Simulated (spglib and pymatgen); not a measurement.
Nd$_{3}$Tl$_{5}$ in Cmcm

Space group Cmcm (No. 63); a = 10.282 Å, b = 8.359 Å, c = 10.627 Å, α = β = γ = 90.00°

```json
[
 {"atom": "Nd", "site": "4c", "symmetry": "m2m", "x": "0.0000", "y": "0.6271", "z": "0.2500"},
 {"atom": "Nd", "site": "8e", "symmetry": "2..", "x": "0.2030", "y": "0.0000", "z": "0.0000"},
 {"atom": "Tl", "site": "4c", "symmetry": "m2m", "x": "0.0000", "y": "0.0088", "z": "0.2500"},
 {"atom": "Tl", "site": "8f", "symmetry": "m..", "x": "0.0000", "y": "0.3069", "z": "0.0440"},
 {"atom": "Tl", "site": "8g", "symmetry": "..m", "x": "0.2163", "y": "0.2919", "z": "0.2500"}
]
```

Task: Do the factor-group analysis of the Γ-point phonons.

Result: Point group mmm, 16 atoms in the primitive cell, 48 modes. Γ = 7Ag + 7B1g + 4B2g + 6B3g + 3Au + 7B1u + 8B2u + 6B3u. Acoustic: B1u + B2u + B3u. IR active: 6B1u + 7B2u + 5B3u. Raman active: 7Ag + 7B1g + 4B2g + 6B3g. Silent: 3Au. (Labels as in phonopy's character tables, standard setting.)

Task: Can this crystal be polar, piezoelectric or chiral, and how many independent tensor components has it?

Result: 
| Quantity | Value |
|---|---|
| Point group | mmm |
| Centre of inversion | yes |
| Chiral (Sohncke) group | no |
| Spontaneous polarisation | forbidden |
| Dielectric tensor | 3 independent; non-zero ε11, ε22, ε33 |
| Piezoelectric tensor | all zero |
| Elastic tensor | 9 independent; non-zero C11, C12, C13, C22, C23, C33, C44, C55, C66 |

(Cartesian frame: a along x, b in the xy plane; Voigt indices.)

The structure is the DFT-relaxed one (GGA, GGA+U or r2SCAN) of Materials Project entry mp-1189917. Worked out with spglib and pymatgen to 0.01 Å.
